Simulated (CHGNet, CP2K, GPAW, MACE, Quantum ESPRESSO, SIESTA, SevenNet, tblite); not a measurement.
# CP2K runs on ZnTeH4N2 (P2_1) (96 atoms)

Wanted: CP2K inputs and outputs for ZnTeH4N2 (P2_1) (96 atoms), checked against a plane-wave reference.

Calculated with CP2K 2026.2; the method is named at each step.

### Step 1. The structure

The cell holds 96 atoms: 12 Zn, 12 Te, 48 H and 24 N. Its edges and angles: a = 12.667 Å, b = 13.811 Å, c = 7.303 Å, α = 90.0°, β = 98.9°, γ = 90.0°. It derives from ZnTeH4N2 (P2_1), repeated 3×2×1. ZnTeH4N2, space group P2_1, structure from the Crystallography Open Database, 3 x 2 x 1 conventional cells; positions as listed; bonds to H set to neutron lengths (C-H 1.089, N-H 1.015, O-H 0.983, B-H 1.19 Å) where the listed ones are shorter. Then every atom was moved at random, 0.03 Å r.m.s. a Cartesian component (hydrogen 0.6 of that).

The yardstick, on the same geometry:

- method: Kohn-Sham DFT, PBE, SSSP efficiency 1.3.0 pseudopotentials, plane waves (Quantum ESPRESSO 7.5); sssp-pbe-1.3.0-efficiency, cutoffs 60/480 Ry, Γ point
- r.m.s. force component: 0.929 eV/Å
- longest force: 4.68 eV/Å
- pressure: 3.176 GPa
- gap (highest filled to lowest empty level): 2.235 eV
- time: 7.4 min on 2 MPI ranks of Arm Neoverse V2, shared host
- CPU time: 15 min

### Step 2. PBE, DZVP-UZH, 800/50 Ry, diagonalisation

Method: Kohn-Sham DFT, PBE, GTH-PBE pseudopotentials, Gaussian and plane waves, DZVP-MOLOPT (UZH set), diagonalisation.

File input.inp:

```
&GLOBAL
  PROJECT cell
  RUN_TYPE ENERGY_FORCE
  PRINT_LEVEL LOW
&END GLOBAL
&FORCE_EVAL
  METHOD QS
  STRESS_TENSOR ANALYTICAL
  &DFT
    BASIS_SET_FILE_NAME BASIS_MOLOPT_UZH
    POTENTIAL_FILE_NAME POTENTIAL_UZH
    &MGRID
      CUTOFF 800
      REL_CUTOFF 50
      NGRIDS 5
    &END MGRID
    &QS
      EPS_DEFAULT 1.0E-12
    &END QS
    &SCF
      SCF_GUESS ATOMIC
      EPS_SCF 5.0E-06
      MAX_SCF 200
      ADDED_MOS 43
      &DIAGONALIZATION
        ALGORITHM STANDARD
      &END DIAGONALIZATION
      &SMEAR ON
        METHOD FERMI_DIRAC
        ELECTRONIC_TEMPERATURE [K] 580
      &END SMEAR
      &MIXING
        METHOD BROYDEN_MIXING
        ALPHA 0.15
        NBROYDEN 12
      &END MIXING
      &PRINT
        &RESTART OFF
        &END RESTART
      &END PRINT
    &END SCF
    &XC
      &XC_FUNCTIONAL PBE
      &END XC_FUNCTIONAL
    &END XC
    &PRINT
      &MULLIKEN ON
      &END MULLIKEN
      &HIRSHFELD ON
        SHAPE_FUNCTION DENSITY
      &END HIRSHFELD
      &MO ON
        EIGENVALUES T
        OCCUPATION_NUMBERS T
        MO_INDEX_RANGE 181 204
        &EACH
          QS_SCF 0
        &END EACH
        ADD_LAST NUMERIC
      &END MO
    &END PRINT
  &END DFT
  &SUBSYS
    &CELL
      A 12.66660 0.00000 0.00000
      B 0.00000 13.81140 0.00000
      C -1.13339 0.00000 7.21462
    &END CELL
    &COORD
      SCALED
      Zn 0.26047 0.47528 0.55190
      Zn 0.07833 0.22632 0.44971
      Te 0.25920 0.16373 0.62738
      Te 0.07275 0.41536 0.37563
      H 0.26962 0.34287 0.80740
      H 0.06434 0.09454 0.19264
      H 0.01972 0.43271 0.88210
      H 0.31452 0.18267 0.11610
      H 0.20117 0.02507 0.91442
      H 0.13285 0.27671 0.08279
      H 0.25144 0.43879 0.05980
      H 0.08110 0.19127 0.94191
      N 0.27697 0.41843 0.81634
      N 0.05579 0.17085 0.18673
      N 0.20027 0.45531 0.93203
      N 0.12594 0.20352 0.07649
      Zn 0.25533 0.97624 0.55107
      Zn 0.07971 0.72765 0.44372
      Te 0.26044 0.66781 0.63296
      Te 0.07005 0.91210 0.37333
      H 0.26864 0.84341 0.80508
      H 0.06307 0.59656 0.19642
      H 0.02034 0.93422 0.88234
      H 0.31465 0.68037 0.11760
      H 0.20076 0.52647 0.91977
      H 0.13197 0.77574 0.07858
      H 0.24912 0.94281 0.06279
      H 0.08101 0.69274 0.94234
      N 0.27375 0.91763 0.80420
      N 0.05678 0.67166 0.18557
      N 0.20338 0.94975 0.93015
      N 0.13449 0.70092 0.06819
      Zn 0.58941 0.47793 0.54741
      Zn 0.40816 0.22960 0.44271
      Te 0.59765 0.16917 0.62319
      Te 0.40495 0.41035 0.36875
      H 0.60307 0.34741 0.80486
      H 0.39582 0.09422 0.19290
      H 0.35119 0.43343 0.87858
      H 0.64645 0.18238 0.11536
      H 0.53428 0.02572 0.91669
      H 0.46398 0.27685 0.08172
      H 0.58565 0.44271 0.06416
      H 0.41530 0.19056 0.94564
      N 0.60801 0.41889 0.81550
      N 0.39004 0.16429 0.17984
      N 0.53915 0.45040 0.93575
      N 0.46428 0.20037 0.07008
      Zn 0.59204 0.97287 0.55178
      Zn 0.40656 0.72737 0.44804
      Te 0.59450 0.66258 0.62987
      Te 0.40643 0.91666 0.37413
      H 0.60296 0.84565 0.80337
      H 0.39428 0.59455 0.19404
      H 0.35339 0.93346 0.88257
      H 0.64771 0.68449 0.11646
[... 36 atom lines left out ...]
      N 0.94501 0.91833 0.81828
      N 0.72561 0.67078 0.18081
      N 0.87149 0.95266 0.93540
      N 0.79748 0.70038 0.07187
    &END COORD
    &KIND Zn
      BASIS_SET DZVP-MOLOPT-PBE-GTH-q12
      POTENTIAL GTH-PBE-q12
    &END KIND
    &KIND Te
      BASIS_SET DZVP-MOLOPT-PBE-GTH-q6
      POTENTIAL GTH-PBE-q6
    &END KIND
    &KIND H
      BASIS_SET DZVP-MOLOPT-PBE-GTH-q1
      POTENTIAL GTH-PBE-q1
    &END KIND
    &KIND N
      BASIS_SET DZVP-MOLOPT-PBE-GTH-q5
      POTENTIAL GTH-PBE-q5
    &END KIND
  &END SUBSYS
  &PRINT
    &FORCES ON
    &END FORCES
    &STRESS_TENSOR ON
    &END STRESS_TENSOR
  &END PRINT
&END FORCE_EVAL
```

Command:

```sh
$ OMP_NUM_THREADS=2 cp2k.psmp -i input.inp > output.txt
```

Numbers of over 12 decimals in the logs are rounded to 6 here.

The program printed:

```text
CP2K| version string:                                       CP2K version 2026.2
 CP2K| Input file name                                                 input.inp
 GLOBAL| Basis set file name                                    BASIS_MOLOPT_UZH
 GLOBAL| Potential file name                                       POTENTIAL_UZH
 GLOBAL| Run type                                                   ENERGY_FORCE
 GLOBAL| Total number of message passing processes                             1
 GLOBAL| Number of threads for this process                                    2
 TOTAL NUMBERS AND MAXIMUM NUMBERS
  Total number of            - Atomic kinds:                                   4
                             - Atoms:                                         96
                             - Shell sets:                                    96
                             - Shells:                                       408
                             - Primitive Cartesian functions:                480
                             - Cartesian basis functions:                   1104
                             - Spherical basis functions:                   1008
  Maximum angular momentum of- Orbital basis functions:                        3
                             - Local part of the GTH pseudopotential:          2
                             - Non-local part of the GTH pseudopotential:      4
 SCF PARAMETERS         Density guess:                                    ATOMIC
                        max_scf:                                             200
                        eps_scf:                                        5.00E-06
                        added MOs                                        43    0
                        Mixing method:                            BROYDEN_MIXING
                                                charge density mixing in g-space
                        Smear method:                                FERMI_DIRAC
                        Electronic temperature [K]:                        580.0
                        Electronic temperature [a.u.]:                  1.84E-03
                        Accuracy threshold:                             1.00E-10
 Extrapolation method: initial_guess
 Number of electrons:                                                        384
 Number of occupied orbitals:                                                192
 Number of molecular orbitals:                                               235
 Number of orbital functions:                                               1008
 Number of independent orbital functions:                                   1008
 SCF WAVEFUNCTION OPTIMIZATION
  Step     Update method      Convergence         Total energy    Change
     1 NoMix/Diag. 0.15E+00    1.52646551     -1091.5463266203 -1.09E+03
     2 Broy./Diag. 0.15E+00    0.06693776     -1060.5045640132  3.10E+01
     3 Broy./Diag. 0.15E+00    0.15937986     -1077.5431198527 -1.70E+01
     4 Broy./Diag. 0.15E+00    0.03496086     -1091.3367113796 -1.38E+01
[...]
17 Broy./Diag. 0.15E+00    0.00000594     -1092.0231387576  1.24E-04
    18 Broy./Diag. 0.15E+00    0.00000291     -1092.0230438149  9.49E-05
  *** SCF run converged in    18 steps ***
  Electronic density on regular grids:       -383.9999999974        0.0000000026
  Core density on regular grids:              383.9999999996       -0.0000000004
  Total charge density on r-space grids:        0.0000000021
  Total charge density g-space grids:           0.0000000021
  Overlap energy of the core charge distribution:               3.88726e-06
  Self energy of the core charge distribution:              -1833.148981
  Core Hamiltonian energy:                                    551.973450
  Hartree energy:                                             397.790693
  Exchange-correlation energy:                               -208.638210
  Electronic entropic energy:                                  -5.472e-11
  Fermi energy:                                                 0.127186
  Total energy:                                             -1092.023044
  Total energy (extrapolated to T->0):                      -1092.023044
 MO| EIGENVALUES AND OCCUPATION NUMBERS
 MO|
 MO|  Index      Eigenvalue [a.u.]        Eigenvalue [eV]             Occupation
 MO|    181               0.042774               1.163952               2.000000
 MO|    182               0.043366               1.180039               2.000000
 MO|    183               0.043946               1.195833               2.000000
[...]
MO|    203               0.209973               5.713657               0.000000
 MO|    204               0.210545               5.729225               0.000000
 MO| Sum:                                                             384.000000
 MO| E(Fermi):            0.127186 a.u.          3.460898 eV
 !-----------------------------------------------------------------------------!
                     Mulliken Population Analysis
 #  Atom  Element  Kind  Atomic population                           Net charge
       1     Zn       1         12.145397                             -0.145397
       2     Zn       1         12.169084                             -0.169084
       3     Te       2          5.925242                              0.074758
[...]
95     N        4          5.314642                             -0.314642
      96     N        4          5.344946                             -0.344946
 # Total charge                            384.000000                 -0.000000
 !-----------------------------------------------------------------------------!
 !-----------------------------------------------------------------------------!
                           Hirshfeld Charges
  #Atom  Element  Kind  Ref Charge     Population                    Net charge
      1       Zn     1      12.000         11.796                         0.204
      2       Zn     1      12.000         11.800                         0.200
      3       Te     2       6.000          6.203                        -0.203
[...]
95       N      4       5.000          5.177                        -0.177
     96       N      4       5.000          5.169                        -0.169
  Total Charge                                                            0.000
 !-----------------------------------------------------------------------------!
 ENERGY| Total FORCE_EVAL ( QS ) energy [hartree]          -1092.023036
 FORCES| Atomic forces [hartree/bohr]
 FORCES|   Atom     x               y               z               |f|
 FORCES|      1 -7.18803712E-03  5.83795431E-03 -2.83990177E-03   9.68579529E-03
 FORCES|      2 -2.71164253E-03  5.36701441E-03  3.12543573E-03   6.77688700E-03
 FORCES|      3  5.40286512E-03  1.80658422E-03  4.18858923E-03   7.07099553E-03
[...]
FORCES|     95 -1.38474039E-02 -2.32684618E-02 -2.57564465E-02   3.73706629E-02
 FORCES|     96  1.95354806E-02  3.36558907E-02 -5.76260306E-02   6.95349796E-02
 FORCES| Sum    -3.26443109E-03  1.29751462E-03 -2.64115377E-03
 FORCES| Total atomic force                                       4.39496846E-03
 STRESS| Analytical stress tensor [bar]
 STRESS|                        x                   y                   z
 STRESS|      x        3.60526794448E+04   1.14557235126E+03  -2.98222362365E+04
 STRESS|      y        1.14557235126E+03   2.63767442819E+04  -2.28595125896E+03
 STRESS|      z       -2.98222362365E+04  -2.28595125896E+03   4.95826011629E+04
 STRESS| 1/3 Trace                                             3.73373416299E+04
```

Banners, paths, timers and routine set-up lines are dropped from the logs unmarked, and long logs keep their key lines alone; longer cuts are marked.

Against the reference:

* r.m.s. force component: 0.9705 eV/Å
* r.m.s. difference of force components: 87.6 meV/Å
* longest difference of force vectors: 316.8 meV/Å
* force difference over r.m.s. force: 9.429 %
* slope of forces against the reference's: 1.041
* correlation of force components: 0.9967
* gap (highest filled to lowest empty level): 2.184 eV
* gap difference: -0.0515 eV
* pressure: 3.734 GPa
* pressure difference: 0.5577 GPa

Length of the force difference by element (eV/Å):

| element | atoms | mean | most |
| --- | --- | --- | --- |
| H | 48 | 0.14 | 0.23 |
| N | 24 | 0.20 | 0.32 |
| Te | 12 | 0.038 | 0.048 |
| Zn | 12 | 0.094 | 0.13 |

Levels nearest the highest filled one (eV from it): -1.21, -1.19, -1.17, -1.14, -1.11, -1.10, -1.07, -1.03, -0.72, -0.64, -0.59, 0.00, 2.18, 2.80, 2.89, 2.93, 3.09, 3.17, 3.18, 3.25, 3.26, 3.28, 3.34, 3.36.

Local excerpt of 9 atoms (numbers count through the whole input) about N77, picked at random; x, y, z are measured from there.

| atom | x | y | z | distance (Å) | bonds | Hirshfeld charge (e) | Fx | Fy | Fz (eV/Å) |
| --- | --- | --- | --- | --- | --- | --- | --- | --- | --- |
| N77 | 0.00 | 0.00 | 0.00 | 0.00 | 4 | -0.13 | 0.78 | -0.13 | -2.90 |
| H7 | 0.88 | 0.21 | 0.44 | 1.00 | 1 | 0.08 | 1.39 | 0.05 | 0.34 |
| H69 | -0.07 | -1.02 | -0.08 | 1.02 | 1 | 0.08 | -0.11 | -0.40 | -0.23 |
| N79 | -1.05 | 0.48 | 0.75 | 1.38 | 3 | -0.17 | -0.67 | -1.17 | 3.87 |
| H75 | -0.62 | 0.29 | 1.72 | 1.85 | 1 | 0.06 | -1.62 | 0.55 | -0.39 |
| H89 | -1.10 | 1.48 | 0.71 | 1.98 | 1 | 0.08 | 0.15 | 1.10 | -0.50 |
| Zn65 | 0.01 | 0.89 | -1.92 | 2.11 | 4 | 0.20 | 0.01 | -0.30 | -0.30 |
| N15 | 3.11 | 0.52 | 0.80 | 3.25 | 3 | -0.17 | 1.60 | -3.28 | 1.69 |
| H71 | -3.35 | 0.23 | 0.43 | 3.38 | 1 | 0.08 | 0.09 | -0.32 | -0.64 |

Forces lie 9.4 % from the reference's.

(Continued in part 2 of 2.)

[Also dropped from logs without a mark: logging warnings of Python, and SIESTA's first energy breakdown and zero terms.]

[Logs are printed without paths, hosts, clocks, repeated set-up lines and the standing remarks that a program may print on its own settings, such as how far it seeks lower states.]

[Hosts, paths, dates, database ids (printed as entryN), source tags and the programs' standing remarks are cut or masked in the printed files.]
